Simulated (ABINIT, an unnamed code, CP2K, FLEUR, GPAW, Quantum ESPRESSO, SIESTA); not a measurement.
## One structure in several programs: BiSb (P1, 2 atoms in the cell)

Self-consistent single point, at a second geometry (lattice scaled by 0.98). First geometry:

```
CELL_PARAMETERS angstrom
      2.22629     1.28535     3.97515
     -2.22629     1.28535     3.97515
      0.00000    -2.57070     3.97515
ATOMIC_POSITIONS crystal
  Sb 0.75034 0.79988 0.77507
  Bi 0.24965 0.20011 0.22492
```

Shared settings, as the unnamed code writes them: kpoints.mp_grid.grid = 6 6 6; scf.occupations.method = gaussian; scf.occupations.width = 0.272 eV. Potentials and cutoffs stand in the table.

| code | model | ΔF from the first geometry (meV/atom) | pressure (GPa) | largest force (eV/Å) | cutoff |
|---|---|---|---|---|---|
| FLEUR | LDA (Vosko-Wilk-Nusair), all-electron FLAPW (FLEUR), scalar-relativistic valence | – | – | 2.023 | Kmax 4.1 1/bohr |
| Quantum ESPRESSO | LDA (PZ), PSlibrary PAW (LDA) pseudopotentials | 24.4 | 3.52 | 2.033 | 50 Ry |
| SIESTA | LDA PW92, numerical atomic orbitals TZP, PseudoDojo LDA standard norm-conserving potentials (rewritten from UPF to PSML) | 34.9 | 4.74 | 2.377 | grid 400 Ry |
| ABINIT | LDA (PW92), norm-conserving pseudopotentials (PseudoDojo nc-sr-04 LDA standard) | 23.3 | 3.71 | 1.996 | 42 Ha |
| CP2K | LDA (Pade form), GPW, DZVP-MOLOPT-SR-GTH basis, GTH-PADE potentials (GTH_POTENTIALS) | 25.5 | 3.88 | 1.952 | grid 400 Ry |
| unnamed code | LDA (PW92), PAW files made with PBE | 24.0 | 3.77 | 1.996 | default |
| GPAW | LDA (Perdew-Wang 92), GPAW PAW datasets LDA (gpaw-data 1.0.1) | 21.1 | 3.43 | 1.957 | 550 eV |

A dash marks a value that a program does not give, or that is left out as unsure.

No clean gap comes from Quantum ESPRESSO, SIESTA, ABINIT, CP2K, the unnamed code and GPAW: levels at the Fermi energy touch, overlap or are partly filled at this smearing.

On the unnamed code's run: spin-orbit coupling is off.

The spread over the programs that give each value: ΔF from the first geometry within 13.8 meV/atom; pressure within 1.31 GPa; largest force within 0.425 eV/Å.

SIESTA and CP2K use small atom-centred bases, whose incompleteness enters pressures, forces and empty levels differently from a plane-wave cutoff. FLEUR treats all electrons, but the usual bases taken here (sphere radii, linearisation, local orbitals, empty states) were not tested for convergence, so the values are no reference for the others. The unnamed code's pressure is given at a fixed set of plane waves, as the other plane-wave codes print theirs. The same LDA comes in different parametrisations, which differ slightly. In the pressure, SIESTA (by 1.12) lies more than 1 GPa from the median of the plane-wave programs. In the force vectors, SIESTA (by 0.385) lies more than 0.08 eV/Å from the median of the plane-wave programs.

The starting cell comes from a database of computed structures (which also holds hypothetical and non-ambient phases and stackings), without a prior relaxation at this level. Its atoms were displaced at random from the sites of space group no. 160. For this run, on top of that: lattice scaled by 0.98.

Left out of this page: Elk (not drawn, or without a comparable value).

Keys are those of the unnamed code.
